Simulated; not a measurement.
# Sr on Pb(110): change of the work function

Aim: the work function of Pb(110) at several coverages of Sr (hollow site), and the dipole that each adsorbate carries.

Main program and level: unnamed code; plane-wave DFT, PBE, built-in PAW, in the first sound run; inputs show where later runs differ.

## Step 1: Starting point

The cell holds 5 atoms: 5 Pb. Its edges and angles: a = 4.950 Å, b = 3.500 Å, c = 25.000 Å, α = 90.0°, β = 90.0°, γ = 90.0°. Vacuum lies along c.

As a file:

```cif
data_structure
_symmetry_space_group_name_H-M 'P 1'
_symmetry_Int_Tables_number 1
_cell_length_a 4.9500
_cell_length_b 3.5002
_cell_length_c 25.0004
_cell_angle_alpha 90.000
_cell_angle_beta 90.000
_cell_angle_gamma 90.000
_cell_volume 433.15
loop_
_atom_site_label
_atom_site_type_symbol
_atom_site_fract_x
_atom_site_fract_y
_atom_site_fract_z
_atom_site_occupancy
Pb1 Pb 0.00000 0.00000 0.35999 1
Pb2 Pb 0.50000 0.50000 0.43000 1
Pb3 Pb 0.00000 0.00000 0.50000 1
Pb4 Pb 0.50000 0.50000 0.57000 1
Pb5 Pb 0.00000 0.00000 0.64001 1
```

## Step 2: The clean slab

The bare slab comes first, as the zero from which every change is counted. The two lowest layers are held at bulk places and the upper ones relax. The dipole correction removes the false field that a one-sided slab makes across the periodic vacuum, so each face gets a flat vacuum level of its own.

The input, input.yaml:

```yaml
crystal:
  lattice:
    - [4.95, 0.0, 0.0]
    - [0.0, 3.5001785669, 0.0]
    - [0.0, 0.0, 25.0003571337]
  atoms:
    - { symbol: Pb, position: [0.0, 0.0, 0.3599948573] }
    - { symbol: Pb, position: [0.5, 0.5, 0.4299974287] }
    - { symbol: Pb, position: [0.0, 0.0, 0.5] }
    - { symbol: Pb, position: [0.5, 0.5, 0.5700025713] }
    - { symbol: Pb, position: [0.0, 0.0, 0.6400051427] }
kpoints:
  mp_grid: { grid: [6, 9, 1] }
hamiltonian:
  xc: pbe
scf:
  occupations: { method: fermi_dirac, width: 0.1 }
  convergence: { dr2_threshold: 1.0e-08 }
efield:
  axis: 3
  dipole_correction: true
  ramp_position: 0.97
  ramp_width: 0.06
relax:
  f_tol: 0.02
  max_steps: 60
  constraints: [{ sites: [0, 1] }]
output:
  write_potential: true
  write_density: true
  volumetric_format: npy
```

Run with:

```sh
dft run input.yaml --threads 4 --pin off --max-ram 12288MiB --backend cpu --events-out ev --progress --plain --runs-dir out
```

Numbers of over 12 decimals in the logs are rounded to 6 here.

Log:

```text
Engine: dft, aarch64-unknown-linux-gnu
Pseudopotentials: kind: paw
Pseudopotential: Pb, paw, valence charge 14, recommended cutoff 420 eV (normal), Pb.paw
Functional definition: PBE
  parameter kappa = 0.804
  parameter beta = 0.066725
  exchange = pbe_x(kappa = kappa, mu = beta*pi^2/3)
  correlation = pbe_c(beta = beta)
Crystal: 5 atoms, lattice volume = 433.153 Å³
Basis set: ecut = 420 eV, 8469 PW (Γ), exchange–correlation on 72×48×360 points (8 copies of the dense FFT grid, shifted against one another)
Bands: 42, of which v1, the nominal top of the filled ones, is band 35 counted from 1 (34 counted from 0)
Symmetry: 4 space group operations
k-points: 20 of 54
Non-local potential: Pb, projectors of the file, l = 0: 2, l = 1: 2, l = 2: 2, l = 3: 2
PAW form: soft (Blöchl's): semilocal exchange-correlation on the pseudo side does not see the compensation charge
PAW one-centre angular grid: Pb, 590 points (default); XC on 64 Gauss nodes
Initial density: superposition of atomic densities (neutral atoms: chi_scale 0, normalization atom), corrected by the library's trained network
Initial wavefunctions: pseudopotential atomic-orbital guess
Functional: x = pbe(κ = 0.804, μ = 0.219515), c = pbe(β = 0.066725)
SCF iter   1: F=—  HF=-59531.308527 eV  |F-HF|=—  |Δ(HF+E_count)|=         —  Δρ=9.04e-4  dr2=2.51e-2  ethr=1.77e-3  p=0.000 e·Å  D=8.96e-15 V/Å  ΔV_dip=-0.00 eV  dr2_dipole=5.36e-8  V_vac-E_F(+/−)=3.57/3.57 eV  ⟨swp⟩=8.7  Hψ=3744  notcnv=0
efield: sawtooth ramp at fractional position 0.9700 (set: `efield.ramp_position`, or a place that a band, a saddle search or an elastic batch's reference lends), width 0.0600; the density the first Hamiltonian is built on has a dipole p = 0.000 e·Å; the dipole correction subtracts the counter field D = 8.96e-15 V/Å, which shifts the + side's vacuum level by -0.00 eV against the − side's; the planar-averaged density in the ramp window peaks in size at 7.3e-6 e/Å³
preconditioner: auto → LDOS  [metal: Δε(μ)=0.038 eV  Ē_g=15.531 eV  σ=0.100 eV  W_gap=0.09  n_scr=56 (ndim 8)  ℏωp=14.9 eV  f_vac=0.580  D(μ)=3.91/eV (n_scr^D=12)  β→1.0]
SCF iter   2: F=—  HF=-59531.309536 eV  |F-HF|=—  |Δ(HF+E_count)|=   1.01e-3  Δρ=3.46e-4  dr2=5.80e-4  ethr=3.58e-5  p=-0.000 e·Å  D=-2.64e-6 V/Å  ΔV_dip=0.00 eV  dr2_dipole=4.47e-8  V_vac-E_F(+/−)=3.64/3.64 eV  ⟨swp⟩=3.3  Hψ=1795  notcnv=0  defer=1
SCF iter   3: F=—  HF=-59531.309758 eV  |F-HF|=—  |Δ(HF+E_count)|=   2.22e-4  Δρ=2.55e-4  dr2=4.81e-4  ethr=8.28e-7  p=-0.000 e·Å  D=-9.42e-7 V/Å  ΔV_dip=0.00 eV  dr2_dipole=8.87e-10  V_vac-E_F(+/−)=3.66/3.66 eV  ⟨swp⟩=2.2  Hψ=1591  notcnv=0  defer=1
SCF iter   4: F=—  HF=-59531.309639 eV  |F-HF|=—  |Δ(HF+E_count)|=   1.19e-4  Δρ=4.75e-5  dr2=1.80e-5  ethr=6.87e-7  p=-0.000 e·Å  D=-5.70e-7 V/Å  ΔV_dip=0.00 eV  dr2_dipole=1.05e-9  V_vac-E_F(+/−)=3.67/3.67 eV  ⟨swp⟩=2.0  Hψ=1535  notcnv=0  defer=1
SCF iter   5: F=—  HF=-59531.309632 eV  |F-HF|=—  |Δ(HF+E_count)|=   6.63e-6  Δρ=1.89e-5  dr2=2.06e-6  ethr=2.58e-8  p=0.000 e·Å  D=2.22e-7 V/Å  ΔV_dip=-0.00 eV  dr2_dipole=5.69e-13  V_vac-E_F(+/−)=3.67/3.67 eV  ⟨swp⟩=2.0  Hψ=1539  notcnv=0  defer=1
SCF iter   6: F=—  HF=-59531.309660 eV  |F-HF|=—  |Δ(HF+E_count)|=   2.79e-5  Δρ=4.54e-6  dr2=2.53e-7  ethr=2.95e-9  p=0.000 e·Å  D=1.64e-7 V/Å  ΔV_dip=-0.00 eV  dr2_dipole=3.57e-12  V_vac-E_F(+/−)=3.67/3.67 eV  ⟨swp⟩=2.0  Hψ=1545  notcnv=0  defer=1
SCF iter   7: F=—  HF=-59531.309660 eV  |F-HF|=—  |Δ(HF+E_count)|=   1.06e-7  Δρ=1.02e-6  dr2=1.09e-8  ethr=3.62e-10  p=0.000 e·Å  D=4.84e-8 V/Å  ΔV_dip=-0.00 eV  dr2_dipole=1.59e-13  V_vac-E_F(+/−)=3.67/3.67 eV  ⟨swp⟩=2.9  Hψ=1638  notcnv=0  defer=1
SCF iter   8: F=-59531.309660 eV  HF=-59531.309660 eV  |F-HF|=4.37e-11  |Δ(HF+E_count)|=   1.26e-8  Δρ=2.81e-7  dr2=5.90e-10  ethr=1.43e-11  p=0.000 e·Å  D=8.51e-9 V/Å  ΔV_dip=-0.00 eV  dr2_dipole=3.32e-15  V_vac-E_F(+/−)=3.67/3.67 eV  ⟨swp⟩=9.2  Hψ=5533  notcnv=0
SCF 1 converged in 8 iterations: F = -59531.309660 eV  dr2 = 5.90e-10
  greatest PAW one-centre occupation: 0.979 electrons in one spin orbital (limit 2), on the Pb atom at site 4 (counted from 0), in its partial waves of l = 2
relax step   1: F+E_penalty+E_count = -59531.30966026 eV  Δ(F+E_penalty+E_count) = +0.000e0 eV  max|allowed force component| = 3.240e-1 eV/Å  Δτ_max = 0.0000 Å  (8 SCF iters, accepted)
Initial density: handed on by an earlier stage of this run
Initial wavefunctions: those handed on with the density
iter 1 solved again at ethr=1.41e-5 eV; its pass at ethr=3.10e-3 eV (dr2=9.86e-3 eV) is discarded
SCF iter   1: F=—  HF=-59531.335035 eV  |F-HF|=—  |Δ(HF+E_count)|=         —  Δρ=5.66e-4  dr2=1.09e-2  ethr=1.41e-5  p=0.000 e·Å  D=8.07e-8 V/Å  ΔV_dip=-0.00 eV  dr2_dipole=3.39e-3  V_vac-E_F(+/−)=3.68/3.68 eV  ⟨swp⟩=2.0  Hψ=2994  notcnv=0  defer=2
efield: sawtooth ramp at fractional position 0.9700 (set: `efield.ramp_position`, or a place that a band, a saddle search or an elastic batch's reference lends), width 0.0600; the density the first Hamiltonian is built on has a dipole p = 0.000 e·Å; the dipole correction subtracts the counter field D = 8.07e-8 V/Å, which shifts the + side's vacuum level by -0.00 eV against the − side's; the planar-averaged density in the ramp window peaks in size at 4.5e-7 e/Å³
preconditioner: auto → LDOS  [metal: Δε(μ)=0.011 eV  Ē_g=15.551 eV  σ=0.100 eV  W_gap=0.03  n_scr=56 (ndim 8)  ℏωp=14.9 eV  f_vac=0.581  D(μ)=3.94/eV (n_scr^D=12)  β→1.0]
SCF iter   2: F=—  HF=-59531.334228 eV  |F-HF|=—  |Δ(HF+E_count)|=   8.07e-4  Δρ=1.55e-4  dr2=8.50e-4  ethr=1.41e-5  p=-0.002 e·Å  D=-8.05e-4 V/Å  ΔV_dip=0.02 eV  dr2_dipole=2.88e-4  V_vac-E_F(+/−)=3.69/3.67 eV  ⟨swp⟩=1.5  Hψ=848  notcnv=0  defer=2
SCF iter   3: F=—  HF=-59531.334272 eV  |F-HF|=—  |Δ(HF+E_count)|=   4.33e-5  Δρ=1.08e-4  dr2=7.84e-5  ethr=1.21e-6  p=-0.002 e·Å  D=-8.61e-4 V/Å  ΔV_dip=0.02 eV  dr2_dipole=7.25e-6  V_vac-E_F(+/−)=3.69/3.67 eV  ⟨swp⟩=3.0  Hψ=1617  notcnv=0  defer=2
SCF iter   4: F=—  HF=-59531.334250 eV  |F-HF|=—  |Δ(HF+E_count)|=   2.20e-5  Δρ=2.41e-5  dr2=8.84e-6  ethr=1.12e-7  p=-0.002 e·Å  D=-8.13e-4 V/Å  ΔV_dip=0.02 eV  dr2_dipole=1.20e-6  V_vac-E_F(+/−)=3.69/3.67 eV  ⟨swp⟩=2.0  Hψ=1539  notcnv=0  defer=2
SCF iter   5: F=—  HF=-59531.334281 eV  |F-HF|=—  |Δ(HF+E_count)|=   3.18e-5  Δρ=5.79e-6  dr2=4.61e-7  ethr=1.26e-8  p=-0.002 e·Å  D=-7.61e-4 V/Å  ΔV_dip=0.02 eV  dr2_dipole=3.38e-9  V_vac-E_F(+/−)=3.69/3.67 eV  ⟨swp⟩=2.9  Hψ=1583  notcnv=0  defer=2
SCF iter   6: F=—  HF=-59531.334281 eV  |F-HF|=—  |Δ(HF+E_count)|=   7.40e-8  Δρ=2.87e-6  dr2=6.06e-8  ethr=6.59e-10  p=-0.002 e·Å  D=-7.18e-4 V/Å  ΔV_dip=0.02 eV  dr2_dipole=4.79e-9  V_vac-E_F(+/−)=3.69/3.67 eV  ⟨swp⟩=2.8  Hψ=1572  notcnv=0  defer=2
SCF iter   7: F=-59531.334281 eV  HF=-59531.334281 eV  |F-HF|=3.74e-9  |Δ(HF+E_count)|=   2.82e-9  Δρ=5.51e-7  dr2=2.33e-9  ethr=1.43e-11  p=-0.002 e·Å  D=-7.02e-4 V/Å  ΔV_dip=0.02 eV  dr2_dipole=3.54e-10  V_vac-E_F(+/−)=3.69/3.67 eV  ⟨swp⟩=9.9  Hψ=6214  notcnv=0
SCF 2 converged in 7 iterations: F = -59531.334281 eV  dr2 = 2.33e-9
  greatest PAW one-centre occupation: 0.979 electrons in one spin orbital (limit 2), on the Pb atom at site 0 (counted from 0), in its partial waves of l = 2
relax step   2: F+E_penalty+E_count = -59531.33428150 eV  Δ(F+E_penalty+E_count) = -2.462e-2 eV  max|allowed force component| = 9.831e-2 eV/Å  Δτ_max = 0.1002 Å  (7 SCF iters, accepted)
SCF iter   1: F=—  HF=-59531.337286 eV  |F-HF|=—  |Δ(HF+E_count)|=         —  Δρ=2.97e-4  dr2=9.08e-4  ethr=3.44e-5  p=-0.002 e·Å  D=-7.02e-4 V/Å  ΔV_dip=0.02 eV  dr2_dipole=2.04e-4  V_vac-E_F(+/−)=3.69/3.68 eV  ⟨swp⟩=3.8  Hψ=2238  notcnv=0  defer=3
efield: sawtooth ramp at fractional position 0.9700 (set: `efield.ramp_position`, or a place that a band, a saddle search or an elastic batch's reference lends), width 0.0600; the density the first Hamiltonian is built on has a dipole p = -0.002 e·Å; the dipole correction subtracts the counter field D = -7.02e-4 V/Å, which shifts the + side's vacuum level by +0.02 eV against the − side's; the planar-averaged density in the ramp window peaks in size at 5.2e-7 e/Å³
preconditioner: auto → LDOS  [metal: Δε(μ)=0.014 eV  Ē_g=15.566 eV  σ=0.100 eV  W_gap=0.03  n_scr=56 (ndim 8)  ℏωp=14.9 eV  f_vac=0.582  D(μ)=3.95/eV (n_scr^D=12)  β→1.0]
SCF iter   2: F=—  HF=-59531.337177 eV  |F-HF|=—  |Δ(HF+E_count)|=   1.09e-4  Δρ=8.02e-5  dr2=5.76e-5  ethr=1.30e-6  p=-0.003 e·Å  D=-1.13e-3 V/Å  ΔV_dip=0.03 eV  dr2_dipole=3.45e-6  V_vac-E_F(+/−)=3.70/3.67 eV  ⟨swp⟩=2.0  Hψ=1201  notcnv=0  defer=3
SCF iter   3: F=—  HF=-59531.337190 eV  |F-HF|=—  |Δ(HF+E_count)|=   1.26e-5  Δρ=4.85e-5  dr2=1.71e-5  ethr=8.23e-8  p=-0.003 e·Å  D=-1.15e-3 V/Å  ΔV_dip=0.03 eV  dr2_dipole=2.49e-7  V_vac-E_F(+/−)=3.70/3.67 eV  ⟨swp⟩=2.0  Hψ=1555  notcnv=0  defer=3
SCF iter   4: F=—  HF=-59531.337192 eV  |F-HF|=—  |Δ(HF+E_count)|=   2.30e-6  Δρ=1.69e-5  dr2=1.97e-6  ethr=2.44e-8  p=-0.003 e·Å  D=-1.13e-3 V/Å  ΔV_dip=0.03 eV  dr2_dipole=6.23e-9  V_vac-E_F(+/−)=3.70/3.67 eV  ⟨swp⟩=2.0  Hψ=1550  notcnv=0  defer=3
SCF iter   5: F=—  HF=-59531.337224 eV  |F-HF|=—  |Δ(HF+E_count)|=   3.16e-5  Δρ=3.86e-6  dr2=1.31e-7  ethr=2.81e-9  p=-0.003 e·Å  D=-1.11e-3 V/Å  ΔV_dip=0.03 eV  dr2_dipole=2.23e-8  V_vac-E_F(+/−)=3.70/3.67 eV  ⟨swp⟩=2.0  Hψ=1498  notcnv=0  defer=3
SCF iter   6: F=—  HF=-59531.337224 eV  |F-HF|=—  |Δ(HF+E_count)|=   3.14e-8  Δρ=1.68e-6  dr2=2.43e-8  ethr=1.87e-10  p=-0.003 e·Å  D=-1.09e-3 V/Å  ΔV_dip=0.03 eV  dr2_dipole=2.19e-10  V_vac-E_F(+/−)=3.70/3.67 eV  ⟨swp⟩=2.0  Hψ=1549  notcnv=0  defer=3
SCF iter   7: F=-59531.337224 eV  HF=-59531.337224 eV  |F-HF|=1.80e-9  |Δ(HF+E_count)|=   5.62e-9  Δρ=3.54e-7  dr2=1.12e-9  ethr=1.43e-11  p=-0.003 e·Å  D=-1.09e-3 V/Å  ΔV_dip=0.03 eV  dr2_dipole=1.92e-10  V_vac-E_F(+/−)=3.70/3.67 eV  ⟨swp⟩=9.5  Hψ=5708  notcnv=0
SCF 3 converged in 7 iterations: F = -59531.337224 eV  dr2 = 1.12e-9
relax step   3: F+E_penalty+E_count = -59531.33722378 eV  Δ(F+E_penalty+E_count) = -2.942e-3 eV  max|allowed force component| = 1.296e-2 eV/Å  Δτ_max = 0.0374 Å  (7 SCF iters, accepted)
NSCF: frozen V_eff on 20 k-points
the band table was solved once a step of the walk had ended and its energy, with any forces and stress, was formed, with the checks that follow a solve (4236 applications of the Hamiltonian). They found nothing against the state; the energy, forces and stress were not computed again (output.eigenvalues in the input reference)
WARN: The output density's exchange-correlation potential varies sharply where the density is thin. Do not read a vacuum level from v_tot or v_xc, or from such a field of the output density. On a cell that repeats whose density bears no net charge and no dipole along the vacuum's axis use v_es (v_loc + v_h of the components); under efield.dipole_correction with no amplitude use v_es + v_field, which holds any externa [...]
SCF converged after 7 iterations
Free energy (F): -59531.337224 eV
Harris-Foulkes:  -59531.337224 eV  (|F-HF|=1.80e-9)
Internal energy: -59531.217608 eV  (E = F + TS)
E sigma→0 (E₀):  -59531.277416 eV
Entropy (-TS):   -0.119615 eV (-23.923 meV/atom)
Fermi energy:    1.449110 eV
Dipole field:    D = -0.001073 V/Å  (p = -0.002570 e·Å, saw-weighted, corrected)
Work function:   Φ+ = 3.6981 eV   Φ− = 3.6713 eV
Levels:          The Fermi level and band energies are counted from a zero that moves with the ramp; work functions are not
--- Per-component energies (eV) ---
  E_band       = -846.001258
  E_kinetic    = 1441.341269
  E_local      = -50659.056200  (includes V_loc(G=0)·N_el)
  E_nonlocal   = 1747.590114
  E_hartree    = 24478.520930
  E_xc         = -1101.375292
  E_vxc        = -658.990617  (∫ρ·V_xc dr)
  E_paw        = -52027.904077  (= ΣΔE_a)
  E_vpaw       = -1673.925556  (= ΣTr[D̂ρ^β])
  E_aug_tail   = 0.000243  (compensation charges beyond the density's cutoff)
  E_efield     = 0.000001  (sawtooth field / dipole correction)
  E_vefield    = 0.001088  (∫n·V_field dr)
  E_ewald      = 16589.665404
  E_smearing   = -0.119615  (= −TS)
  E_closure    = 0.000000  (closes the sum)
  Σ components = -59531.337224   (vs F -59531.337224, Δ=0.00e0)
--- Forces (eV/Å), atoms counted from 1 ---
  atom   1  Pb     0.00000000     0.00000000     0.22668086
  atom   2  Pb     0.00000000     0.00000000    -0.22507630
  atom   3  Pb     0.00000000     0.00000000    -0.01295983
  atom   4  Pb     0.00000000     0.00000000     0.00259873
  atom   5  Pb     0.00000000     0.00000000     0.00875680
  max |Σ_I F_I| component: 2.61e-7 eV/Å
--- Band table (eV; the first three rows and the last of 20) ---
  k-point 0: bands = [... 31 lower, -0.0954, 0.0669, 0.5492, 1.9367, 2.0225, 2.2347, 3.9987, 4.3182, ... 3 higher]
  k-point 1: bands = [... 31 lower, 0.0817, 0.1172, 0.6413, 1.9788, 2.1630, 2.3799, 2.7503, 3.7768, ... 3 higher]
  k-point 2: bands = [... 31 lower, 0.0167, 0.5267, 0.6002, 1.1348, 2.0372, 2.1432, 2.5579, 2.8464, ... 3 higher]
  k-point 19: bands = [... 31 lower, -2.0262, -1.0827, -0.9651, 0.2260, 0.8160, 0.8752, 2.4011, 2.8905, ... 3 higher]
--- Relaxed structure (3 steps of the walk, 3 accepted, 0 SCFs on fresh bases) ---
  F+E_penalty+E_count = -59531.33722378 eV   max|allowed force component| = 1.296e-2 eV/Å
  atoms:
    - { symbol: Pb, position: [0.0, 0.0, 0.359995] }
    - { symbol: Pb, position: [0.5, 0.5, 0.429997] }
    - { symbol: Pb, position: [0.0, 0.0, 0.500185] }
    - { symbol: Pb, position: [0.5, 0.5, 0.575207] }
    - { symbol: Pb, position: [0.0, 0.0, 0.637503] }
```

Wall time 26 s (4 threads of Arm Neoverse V1, shared host); peak memory 0.87 GiB.

Relaxation path:

| step | energy less that of the first step (eV) | largest force component (eV/Å) |
| --- | --- | --- |
| 1 | 0.0000 | 0.3240 |
| 2 | -0.0246 | 0.0983 |
| 3 | -0.0276 | 0.0130 |

The run keeps the 4 symmetry operations that it works with, so distortions that break them were not tested.

The atoms that moved most (Å):

| atom | dx | dy | dz | length |
| --- | --- | --- | --- | --- |
| Pb4 | 0.000 | 0.000 | 0.130 | 0.130 |
| Pb5 | 0.000 | 0.000 | -0.063 | 0.063 |

Final coordinates:

```xyz
5
Lattice="4.9500 0.0000 0.0000 0.0000 3.5002 0.0000 0.0000 0.0000 25.0004" Properties=species:S:1:pos:R:3
Pb    0.0000    0.0000    9.0000
Pb    2.4750    1.7501   10.7501
Pb    0.0000    0.0000   12.5048
Pb    2.4750    1.7501   14.3804
Pb    0.0000    0.0000   15.9378
```

This step gave:

| Quantity | Value |
| --- | --- |
| energy at zero smearing | -59531.2774 eV |
| work function, upper face | 3.698 eV |
| work function, lower face | 3.671 eV |
| dipole along the normal | -0.002570 e·Å |
| step between the vacuum levels | 0.02684 eV |

Running mean over 1.75 Å of the planar mean; the ramp of the sawtooth is left out. Electron's electrostatic potential energy less the Fermi level against z:

z (Å), electron's electrostatic potential energy less the Fermi level (eV) and a bar from the least value:
```
      3.5       3.67 ##############################
      4.0       3.67 ##############################
      4.5       3.67 ##############################
      5.0       3.67 ##############################
      5.5       3.66 ##############################
      6.0       3.63 ##############################
      6.5       3.53 ##############################
      7.0       3.22 #############################
      7.5       2.09 #########################
      8.0      -0.32 ##################
      8.5      -2.93 ##########
      9.0      -4.77 #####
      9.5      -5.33 ###
     10.0      -5.44 ###
     10.5      -5.45 ###
     11.0      -5.45 ###
     11.5      -5.47 ###
     12.0      -5.47 ###
     12.5      -5.33 ###
     13.0      -4.96 ####
     13.5      -4.88 #####
     14.0      -5.13 ####
     14.5      -6.00 #
     15.0      -6.43 
     15.5      -6.25 #
     16.0      -5.09 ####
     16.5      -2.71 ###########
     17.0       0.01 ###################
     17.5       2.34 ##########################
     18.0       3.31 #############################
     18.5       3.58 ##############################
     19.0       3.66 ##############################
     19.5       3.69 ##############################
     20.0       3.69 ##############################
     20.5       3.70 ##############################
     21.0       3.70 ##############################
     21.5       3.70 ##############################
```

The relaxation took 3 steps and lowered the energy by 0.028 eV; the largest force on the free atoms ends at 0.013 eV/Å.

The work function of the upper face is 3.70 eV.

(Part 1 of 5 ends here.)

[Logs are printed without paths, hosts, clocks, repeated set-up lines and the standing remarks that a program may print on its own settings, such as how far it seeks lower states.]

[Hosts, paths, dates, database ids (printed as entryN), source tags and the programs' standing remarks are cut or masked in the printed files.]

[Maps of the electrostatic potential energy from the program leave out the sawtooth potential of an applied field or a dipole correction, so their vacuum need not be flat; planar profiles and work functions include it.]
